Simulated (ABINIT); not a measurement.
**ABINIT run on TiOs (Pm-3m, 2 atoms in the cell): self-consistent single point**

Computed with PBEsol, norm-conserving pseudopotentials (PseudoDojo nc-sr-04 PBEsol standard) (plane waves; ABINIT 10.0.3).

Input as run:

```
# TiOs, PseudoDojo nc-sr-04 PBEsol standard
pp_dirpath "./"
pseudos "Ti.upf, Os.upf"
acell 3.0846300000 3.0846300000 3.0846300000 Angstrom
rprim
         1.0000000000    0.0000000000    0.0000000000
         0.0000000000    1.0000000000    0.0000000000
         0.0000000000    0.0000000000    1.0000000000
natom 2
ntypat 2
znucl 22 76
typat 1 2
xcart
         1.5423150000    1.5423150000    1.5423150000
         0.0000000000    0.0000000000    0.0000000000
      Angstrom
ecut 1143 eV
occopt 7
tsmear 0.1 eV
nband 19
kptopt 1
ngkpt 14 14 14
nshiftk 1
shiftk 0 0 0
nstep 80
tolvrs 1.0e-10
prtwf 0
prtden 0
```

Log, with long lists cut:

```
 Symmetries : space group Pm -3 m (#221); Bravais cP (primitive cubic)

 -outvars: echo values of preprocessed input variables --------
            acell      5.8291059213E+00  5.8291059213E+00  5.8291059213E+00 Bohr
             ecut      4.20044789E+01 Hartree
              ixc     -116133
         kptrlatt       14    0    0      0   14    0      0    0   14
          kptrlen      8.16074829E+01
            natom           2
            nband          19
            ngfft          36      36      36
             nkpt         120
            nstep          80
             nsym          48
           ntypat           2
           occopt           7
          spgroup         221
           tolvrs      1.00000000E-10
           tsmear      3.67493254E-03 Hartree
            typat      1  2
             xred      5.0000000000E-01  5.0000000000E-01  5.0000000000E-01
                       0.0000000000E+00  0.0000000000E+00  0.0000000000E+00
            znucl       22.00000   76.00000

== DATASET  1 ==================================================================

 Real(R)+Recip(G) space primitive vectors, cartesian coordinates (Bohr,Bohr^-1):
 R(1)=  5.8291059  0.0000000  0.0000000  G(1)=  0.1715529  0.0000000  0.0000000
 R(2)=  0.0000000  5.8291059  0.0000000  G(2)=  0.0000000  0.1715529  0.0000000
 R(3)=  0.0000000  0.0000000  5.8291059  G(3)=  0.0000000  0.0000000  0.1715529
 Unit cell volume ucvol=  1.9806413E+02 bohr^3
 Angles (23,13,12)=  9.00000000E+01  9.00000000E+01  9.00000000E+01 degrees

 getcut: wavevector=  0.0000  0.0000  0.0000  ngfft=  36  36  36
         ecut(hartree)=     42.004   => boxcut(ratio)=   2.11684

12 -116133 2 -1 1586                          pspcod,pspxc,lmax,lloc,mmax
     nproj     2     2     2     0

12 -116133 3 -1 1328                          pspcod,pspxc,lmax,lloc,mmax
     nproj     2     2     2     2

   1.14484872E+03                                ecore*ucvol(ha*bohr**3)

_setup2: Arith. and geom. avg. npw (full set) are    2575.377    2575.357

--- !BeginCycle
solver: {iscf: 7, nstep: 80, nline: 4, wfoptalg: 0, }
tolerances: {tolvrs: 1.00E-10, }
...

     iter   Etot(hartree)      deltaE(h)  residm     vres2
 ETOT  1  -160.39897268651    -1.604E+02 2.646E-01 1.808E+02
 ETOT  2  -159.79040276247     6.086E-01 1.507E-01 3.421E+03
 ETOT  3  -160.50078203683    -7.104E-01 2.177E-02 7.560E+01
 ETOT  4  -160.51612206043    -1.534E-02 9.576E-03 3.061E+00
 ETOT  5  -160.51671996512    -5.979E-04 2.475E-03 2.650E-01
 ETOT  6  -160.51677344537    -5.348E-05 1.801E-03 3.786E-03
 ETOT  7  -160.51677426295    -8.176E-07 1.080E-03 1.650E-06
 ETOT  8  -160.51677426746    -4.513E-09 1.028E-03 2.393E-08
 ETOT  9  -160.51677426789    -4.256E-10 6.949E-04 9.749E-08
 ETOT 10  -160.51677426796    -7.316E-11 6.448E-04 6.370E-09
 ETOT 11  -160.51677426796    -6.565E-12 4.091E-04 7.763E-11

 At SCF step   11       vres2   =  7.76E-11 < tolvrs=  1.00E-10 =>converged.

 Cartesian components of stress tensor (hartree/bohr^3)
  sigma(1 1)=  1.92639890E-04  sigma(3 2)=  0.00000000E+00
  sigma(2 2)=  1.92639890E-04  sigma(3 1)=  0.00000000E+00
  sigma(3 3)=  1.92639890E-04  sigma(2 1)=  0.00000000E+00

 ----iterations are completed or convergence reached----

 reduced coordinates (array xred) for    2 atoms
       0.500000000000      0.500000000000      0.500000000000
       0.000000000000      0.000000000000      0.000000000000
 cartesian forces (eV/Angstrom) at end:
    1     -0.00000000000000    -0.00000000000000    -0.00000000000000
    2     -0.00000000000000    -0.00000000000000    -0.00000000000000
 frms,max,avg= 0.0000000E+00 0.0000000E+00   0.000E+00  0.000E+00  0.000E+00 e/A
 length scales=  5.829105921283  5.829105921283  5.829105921283 bohr
              =  3.084630000000  3.084630000000  3.084630000000 angstroms
 Fermi (or HOMO) energy (hartree) =   0.53518   Average Vxc (hartree)=  -0.50754
 Eigenvalues (hartree) for nkpt= 120  k points:
 kpt#   1, nband= 19, wtk=  0.00036, kpt=  0.0000  0.0000  0.0000 (reduced coord)
  -2.62586   -1.54901   -1.12976   -1.12976   -1.12976   -0.67656   -0.67656   -0.67656
   0.22289    0.34296    0.34296    0.48797    0.48797    0.48797    0.60409    0.60409
   0.67179    0.67179    0.67179
      occupation numbers for kpt#   1
   2.00000    2.00000    2.00000    2.00000    2.00000    2.00000    2.00000    2.00000
   2.00000    2.00000    2.00000    2.00000    2.00000    2.00000    0.00000    0.00000
   0.00000    0.00000    0.00000
 prteigrs : prtvol=0 or 1, do not print more k-points.

--- !EnergyTerms
comment             : Components of total free energy in Hartree
kinetic             :  5.12237840503344E+01
hartree             :  2.30997585682092E+01
xc                  : -2.91879213928422E+01
Ewald energy        : -1.23763611758613E+02
psp_core            :  5.78019197064792E+00
local_psp           : -9.37730674977427E+01
non_local_psp       :  6.10416629266226E+00
internal            : -1.60516699767345E+02
'-kT*entropy'       : -7.45006202256814E-05
total_energy        : -1.60516774267965E+02
total_energy_eV     : -4.36788356057456E+03
band_energy         : -1.41601360625688E+01
...

-Cartesian components of stress tensor (GPa)         [Pressure= -5.6677E+00 GPa]
- sigma(1 1)=  5.66766029E+00  sigma(3 2)=  0.00000000E+00
- sigma(2 2)=  5.66766029E+00  sigma(3 1)=  0.00000000E+00
- sigma(3 3)=  5.66766029E+00  sigma(2 1)=  0.00000000E+00

 Calculation completed.
```

The run converged in 11 iterations.

The starting cell comes from a database of computed structures (which also holds hypothetical and non-ambient phases and stackings), without a prior relaxation at this level. Spin polarisation is off. With a pressure of about -6 GPa the cell is away from its equilibrium volume at this level.

Cost on one core of a shared machine: roughly 4 min.
